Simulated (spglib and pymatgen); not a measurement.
Mg$_{3}$Si$_{2}$H$_{4}$O$_{9}$: hexagonal, a = 5.3714 Å, b = 5.3714 Å, c = 14.8071 Å, α = 90.00°, β = 90.00°, γ = 120.00°.

Problem. Compute d for (3 0 -1) and (3 2 -2) and their interplanar angle.

Solution. d(3 0 -1) = 1.542 Å, d(3 2 -2) = 1.056 Å, angle between normals 23.3°; both lie in the zone [236].

Problem. Give the spacings of the planes (-1 0 3) and (-2 1 1) and the angle between them.

Solution. d(-1 0 3) = 3.385 Å, d(-2 1 1) = 2.643 Å, angle between normals 42.1°; both lie in the zone [-3 -5 -1].

Problem. Give the spacings of the planes (133) and (-1 3 -1) and the angle between them.

Solution. d(133) = 1.248 Å, d(-1 3 -1) = 1.746 Å, angle between normals 39.1°; both lie in the zone [-6 -1 3].

Coordinates from mp-24097 of the Materials Project (computed, not measured). By spglib and pymatgen, symprec 0.01 Å.
